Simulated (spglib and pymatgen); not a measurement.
**Cs2RbPdF6 structure problem**

An unreduced description of a crystal follows.

```xyz
10
Lattice="-3.1105 -3.5475 -4.7706 -5.7179 2.2698 -2.6780 5.6316 -0.0332 -3.6472" Properties=species:S:1:pos:R:3 pbc="T T T"
Cs    -5.2416     0.1096    -6.5136
Cs    -0.8705     1.8668    -5.9520
F     -3.6002     1.6259    -3.9931
F     -2.4632    -0.9108    -4.9055
F      0.7127    -0.9295    -6.9623
F      2.0690     0.6174    -4.8821
F     -1.1069     0.6362    -2.8253
F      3.2060    -1.9193    -5.7946
Pd    -3.0129    -0.1301    -3.0702
Rb    -1.7523    -1.9204    -7.2791
```

**Question.** Determine the space group and list the independent atoms.

**Answer.** Cubic, point group m-3m, Pearson symbol cF40; the primitive cell holds 10 atoms. Sites, in one of the equivalent choices of origin:

Space group Fm-3m (No. 225); a = b = c = 9.489 Å, α = β = γ = 90.00°

```
atom  site  symmetry       x       y       z
----  ----  --------  ------  ------  ------
Cs      8c      -43m  0.2500  0.2500  0.2500
Rb      4b      m-3m  0.5000  0.5000  0.5000
Pd      4a      m-3m  0.0000  0.0000  0.0000
F      24e      4m.m  0.0000  0.0000  0.2180
```

The structure is the DFT-relaxed one (GGA, GGA+U or r2SCAN) of Materials Project entry mp-1205550. Analysis: spglib and pymatgen, 0.01 Å.
